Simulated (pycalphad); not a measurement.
## Freezing of Zn-Sn alloys with rising Sn

CALPHAD calculation (pycalphad, COST 507 light-alloy database (1999)), 1 atm. These are 1990s assessments: newer ones move some temperatures and phases. Amounts are mole fractions of atoms.

Scheil-Gulliver runs (no diffusion in the solid, steps of 2 K) beside full equilibrium.

| alloy | liquidus (K) | Scheil, half solid (K) | Scheil, 80 % solid (K) | Scheil, invariant end (K) | liquid left at that end | equilibrium solidus (K) |
|---|---|---|---|---|---|---|
| Zn-39.3Sn (at.%) | 628 | 514 | at the invariant end | 472 | 0.45 | 472 |
| Zn-58.95Sn (at.%) | 585 | at the invariant end | at the invariant end | 472 | 0.68 | 472 |
| Zn-78.6Sn (at.%) | [?] | at the invariant end | at the invariant end | 472 | [?] | 472 |

Question: Complete the blanks.

Answer: 
- Zn-78.6Sn (at.%), liquidus (K): 514
- Zn-78.6Sn (at.%), liquid left at that end: 0.91
